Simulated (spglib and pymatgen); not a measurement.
# Er2V2O7: a form to analyse

```cif
data_Er16O56V16
_chemical_formula_sum 'Er16 V16 O56'
_space_group_name_H-M_alt 'Fd-3m :1'
_space_group_IT_number 227
_space_group_name_Hall 'F 4d 2 3 -1d'
_cell_length_a 9.93964
_cell_length_b 9.93964
_cell_length_c 9.93964
_cell_angle_alpha 90.000
_cell_angle_beta 90.000
_cell_angle_gamma 90.000
loop_
_atom_site_label
_atom_site_type_symbol
_atom_site_symmetry_multiplicity
_atom_site_Wyckoff_symbol
_atom_site_fract_x
_atom_site_fract_y
_atom_site_fract_z
_atom_site_occupancy
Er1 Er 16 c 0.12500 0.12500 0.12500 1
V1 V 16 d 0.62500 0.62500 0.62500 1
O1 O 8 a 0.00000 0.00000 0.00000 1
O2 O 48 f 0.00000 0.00000 0.29319 1
```

Compute the powder pattern for Fe Kα radiation (λ = 1.93735 Å).

Simulated powder pattern, Fe Kα, λ = 1.93735 Å (kinematic, ideal powder, no thermal factors, no anomalous dispersion; the 30 strongest lines at most, above 1 %, up to 2θ = 90°):

| 2θ (°) | I/Imax (%) | hkl |
|---|---|---|
| 19.44 | 31 | (111) |
| 37.72 | 18 | (311) |
| 39.46 | 100 | (222) |
| 45.89 | 30 | (400) |
| 50.28 | 20 | (331) |
| 60.85 | 10 | (511)+(333) |
| 66.91 | 45 | (440) |
| 70.42 | 9.2 | (531) |
| 79.44 | 2.5 | (533) |
| 80.55 | 41 | (622) |
| 84.94 | 9.7 | (444) |
| 88.21 | 5.3 | (711)+(551) |

Structure: Materials Project mp-557684, relaxed with DFT. Worked out with spglib and pymatgen to 0.01 Å.
